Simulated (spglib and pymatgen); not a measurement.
Space group P2₁/c (No. 14); a = 6.2011 Å, b = 6.0930 Å, c = 6.2094 Å, α = 90.00°, β = 113.35°, γ = 90.00°

```csv
atom,site,symmetry,x,y,z
Fe,4e,1,0.7096,0.4914,0.2022
Sb,4e,1,0.1432,0.3621,0.3750
Se,4e,1,0.6462,0.1383,0.3281
```

Problem. Generate every atomic position in the conventional cell.

Solution. 12 atoms, in fractional coordinates:

| atom | x | y | z |
|---|---|---|---|
| Fe | 0.2904 | 0.5086 | 0.7978 |
| Fe | 0.2904 | 0.9914 | 0.2978 |
| Fe | 0.7096 | 0.0086 | 0.7022 |
| Fe | 0.7096 | 0.4914 | 0.2022 |
| Sb | 0.1432 | 0.1379 | 0.8750 |
| Sb | 0.1432 | 0.3621 | 0.3750 |
| Sb | 0.8568 | 0.6379 | 0.6250 |
| Sb | 0.8568 | 0.8621 | 0.1250 |
| Se | 0.3538 | 0.6383 | 0.1719 |
| Se | 0.3538 | 0.8617 | 0.6719 |
| Se | 0.6462 | 0.1383 | 0.3281 |
| Se | 0.6462 | 0.3617 | 0.8281 |

The structure is the DFT-relaxed one (GGA, GGA+U or r2SCAN) of Materials Project entry mp-1103256. Worked out with spglib and pymatgen to 0.01 Å.
